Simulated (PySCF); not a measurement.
Gas-phase reaction: 4 SiH + 3 C4H10 (n-butane) → 4 ethylsilane + C4H2

Computed with PySCF and rigid-rotor harmonic-oscillator thermochemistry at 1 bar. † marks an energy on the PBE0/def2-TZVP geometry and frequencies; other levels use their own. MP2 freezes the core. 6-31G* has spherical d functions here. Open shells (unrestricted): SiH (multiplicity 2); the rest are closed-shell singlets. Spin-orbit splitting is ignored; it lowers the true energy and changes the entropy of SiH. MP2 isn't extrapolated to the basis-set limit.

| level | ΔH°(298 K), kJ |
|---|---|
| HF/6-31G* | (withheld) |
| HF/def2-TZVP† | -592 |
| MP2/def2-SVP† | -745 |
| PBE0/def2-TZVP | -746 |
| ωB97X-V/def2-TZVP† | (withheld) |

### Question
Fill in the missing entries.

### Answer

- HF/6-31G*, ΔH°(298 K), kJ: -509
- ωB97X-V/def2-TZVP†, ΔH°(298 K), kJ: -794
